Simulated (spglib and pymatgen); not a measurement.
Space group Amm2 (No. 38); a = 4.1771 Å, b = 3.7408 Å, c = 10.2176 Å, α = β = γ = 90.00°

```tsv
atom	site	symmetry	x	y	z
Gd	2b	mm2	0.5000	0.5000	0.6400
Dy	2a	mm2	0.0000	0.0000	0.8620
Ni	2a	mm2	0.0000	0.0000	0.5695
Ni	2b	mm2	0.5000	0.5000	0.9285
```

Problem. Describe the stacking of atomic layers parallel to (001) and the surface mesh of an ideal cut.

Solution. Surface mesh 3.741 Å × 4.177 Å, angle 90.0°, area 15.63 Å². The stacking repeats (up to a lateral shift) every 5.109 Å. Layers (atoms within 0.1 Å grouped), per mesh:

```json
[
 {"layer": "1", "height (Å)": "0.00", "atoms": "Dy", "gap to next (Å)": "0.68"},
 {"layer": "2", "height (Å)": "0.68", "atoms": "Ni", "gap to next (Å)": "1.44"},
 {"layer": "3", "height (Å)": "2.12", "atoms": "Ni", "gap to next (Å)": "0.72"},
 {"layer": "4", "height (Å)": "2.84", "atoms": "Gd", "gap to next (Å)": "2.27"}
]
```

Structure: Materials Project mp-1224615, relaxed with DFT. Analysis: spglib and pymatgen, 0.01 Å.
